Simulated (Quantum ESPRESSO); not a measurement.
**Quadrupole interaction in Ba₂LuSbO₆ (changed cell)**

```
Ba2LuO6Sb
1.0
    0.00000     4.17138     4.29779
    4.17138     0.00000     4.29779
    4.17138     4.17138     0.00000
Ba Lu Sb O
2 1 1 6
Direct
  0.75000   0.75000   0.75000
  0.25000   0.25000   0.25000
  0.50000   0.50000   0.50000
  0.00000   0.00000   0.00000
  0.76340   0.76340   0.23660
  0.23660   0.23660   0.76340
  0.23736   0.76264   0.76264
  0.76264   0.23736   0.23736
  0.76264   0.23736   0.76264
  0.23736   0.76264   0.23736
```
The cell was made here from a computed Materials Project entry: strained by +2 % along the cube axis and by -1 % across it, atoms relaxed (PBE without dispersion, pw.x of a modified build of Quantum ESPRESSO, symmetry kept). The parent is Ba2LuSbO6 in Fm-3m; whether this form has been observed was not checked. Stability against distortions was not tested. The run has no spin polarisation.

Convention: |Vzz| is the largest principal value, η_Q = (Vxx − Vyy)/Vzz, |C_Q| = |eQVzz/h|. Cores are frozen. Against all-electron runs on small test molecules, this scheme's |Vzz| missed by −2 to +6 % on O. Ba, Lu, Sb had no test against all-electron runs. Spin–orbit coupling is left out, a limit on Ba, Lu, Sb. The structure is static (0 K, no zero-point motion).

Quadrupole moments taken as inputs (sizes, barn, from the tables of PySCF and pymatgen): ¹³⁷Ba 0.245, ¹⁷⁵Lu 3.49, ¹²¹Sb 0.543, ¹⁷O 0.0256.

**Question.** What do the calculations give at each independent site (field gradients by PBE PAW (JTH datasets; density from pw.x of Quantum ESPRESSO, gradients reconstructed from it by a script), 22.5 Ha, k-mesh 5×5×5 through Γ)?

**Answer.** 
```
site                    site symmetry  Vzz (10²¹ V/m²)   η_Q   ∣C_Q∣ (MHz)
----------------------  -------------  ---------------  ----  ------------
Ba (atoms 1, 2)                  -4m2             0.74  0.00  4.36 (¹³⁷Ba)
Lu (atom 3)                     4/mmm            10.54  0.00   890 (¹⁷⁵Lu)
Sb (atom 4)                     4/mmm             5.03  0.00  66.0 (¹²¹Sb)
O1 (atoms 5, 6)                   4mm             7.51  0.00    4.65 (¹⁷O)
O2 (atoms 7, 8, 9, 10)            m2m             7.34  0.09    4.54 (¹⁷O)
```
